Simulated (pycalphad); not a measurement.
Effect of Mo content in Ti-Mo

Computed with pycalphad from the COST 507 light-alloy database (1999), at 1 atm. The database dates from 1999; later assessments differ in places, in temperatures and in the compounds included. Amounts are mole fractions of atoms. Kinetics are ignored, which matters at the lower temperatures.

Problem. One of these alloys has its liquidus at 2073 K, its solidus at 2027 K, and holds bcc 0.94, hcp 0.06 at 900 K. Which?
A. Ti-73.46Mo (wt.%)
B. Ti-93.06Mo (wt.%)
C. Ti-60.68Mo (wt.%)
D. Ti-45.02Mo (wt.%)
E. Ti-25.37Mo (wt.%)

Solution. E, Ti-25.37Mo (wt.%). The others: Ti-45.02Mo (wt.%), liquidus 2239, solidus 2134; Ti-60.68Mo (wt.%), liquidus 2402, solidus 2261; Ti-73.46Mo (wt.%), liquidus 2550, solidus 2409; Ti-93.06Mo (wt.%), liquidus 2801, solidus 2747
